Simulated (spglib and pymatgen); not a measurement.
Film: EuAl3Cu2, P6/mmm (No. 191), a = b = 5.4197 Å, c = 4.0701 Å, α = β = 90.00°, γ = 120.00°.

Substrate: SrTiO3, Pm-3m (No. 221), a = b = c = 3.9127 Å, α = β = γ = 90.00°; face (001).

Problem. How well do low-index faces of EuAl3Cu2 match SrTiO3 (001)? Give a small common cell within about 3 % in length and 1 % in angle.

Solution. One answer among several that fit: lattice matching after Zur and McGill, cells up to 250 Å², about 3 % in length and 1 % in angle, strain as put on the film; geometry alone, chemistry at the interface ignored.

```json
[
 {"film face": "(001)", "film meshes": "3", "substrate meshes": "5", "area (Å²)": "76.5", "side 1 (Å)": "5.53", "side 2 (Å)": "14.11", "angle (°)": "78.7", "strain 1 (%)": "+2.1", "strain 2 (%)": "-1.6"},
 {"film face": "(100)", "film meshes": "4", "substrate meshes": "6", "area (Å²)": "91.9", "side 1 (Å)": "5.53", "side 2 (Å)": "16.60", "angle (°)": "90.0", "strain 1 (%)": "+2.1", "strain 2 (%)": "+2.0"},
 {"film face": "(110)", "film meshes": "none", "substrate meshes": "–", "area (Å²)": "–", "side 1 (Å)": "–", "side 2 (Å)": "–", "angle (°)": "–", "strain 1 (%)": "–", "strain 2 (%)": "–"},
 {"film face": "(101)", "film meshes": "5", "substrate meshes": "11", "area (Å²)": "168.4", "side 1 (Å)": "5.53", "side 2 (Å)": "30.56", "angle (°)": "84.8", "strain 1 (%)": "+2.1", "strain 2 (%)": "-2.0"}
]
```

SrTiO3: Coordinates from mp-5229 of the Materials Project (computed, not measured).

Coordinates from mp-1025136 of the Materials Project (computed, not measured). By spglib and pymatgen, symprec 0.01 Å.
